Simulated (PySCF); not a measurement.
Gas-phase reaction: 4 F + NO = FO + NF3

Computed with PySCF (xtb for GFN2) and rigid-rotor harmonic-oscillator thermochemistry at 1 bar. Table values come from the NASA 1993 polynomials. After a fit of one offset per element over all species, the range-separated, M06-2X, PBE0/def2-QZVP and CCSD(T)/def2-TZVPP enthalpies, where run, lie to one side of the table for NF3 (-20 kJ/mol): a fault of the table's entry, another state or a shared error of the levels is possible; this was not checked at source. † marks an energy on the PBE0/def2-TZVP geometry and frequencies; other levels use their own. MP2 freezes the core. 6-31G* has spherical d functions here. Open shells (unrestricted): F (multiplicity 2, electronic degeneracy 6), NO (multiplicity 2, electronic degeneracy 4), FO (multiplicity 2, electronic degeneracy 4); the rest are closed-shell singlets. GFN2 has no spin-polarisation term. Spin-orbit splitting is ignored; it lowers the true energy and changes the entropy of F, NO, FO. MP2 isn't extrapolated to the basis-set limit; its ΔH°(298 K) is -345.0 kJ in def2-SVP and -430.7 kJ in def2-TZVPP. The harmonic model lacks anharmonicity and excited electronic states, which grow with temperature; levels with a mode under 35 cm⁻¹ are left out. The table's entry may be an old estimate for FO (not checked at source).

ΔH° and ΔS° at 298 K: table -432 kJ, -368 J/K; GFN2-xTB -569 kJ, -374 J/K; HF/6-31G* 133 kJ, -379 J/K; M06-2X/def2-TZVP† -428 kJ, -376 J/K; MP2/def2-SVP† -345 kJ, -376 J/K; PBE/def2-TZVP† -593 kJ, -376 J/K.

Q: With the heat capacities included, give log10 K at 600, 1200, 1800, 2000, 2500 K for each.

A: 
| T (K) | table | GFN2-xTB | HF/6-31G* | M06-2X/def2-TZVP† | MP2/def2-SVP† | PBE/def2-TZVP† |
|---|---|---|---|---|---|---|
| 600 | 18.1 | 29.8 | -31.7 | 17.3 | 10.1 | 31.7 |
| 1200 | -1.1 | 4.8 | -26.3 | -1.6 | -5.2 | 5.6 |
| 1800 | -7.5 | -3.5 | -24.5 | -7.9 | -10.3 | -3.1 |
| 2000 | -8.8 | -5.2 | -24.1 | -9.2 | -11.3 | -4.9 |
| 2500 | -11.0 | -8.2 | -23.5 | -11.4 | -13.2 | -8.0 |
Ten kJ in ΔG° is worth 0.87 decades in K at 600 K and 0.21 at 2500 K. Holding ΔH° and ΔS° at their 298 K values would give -10.2 (table), -7.6 (GFN2-xTB), -22.6 (HF/6-31G*) at 2500 K.
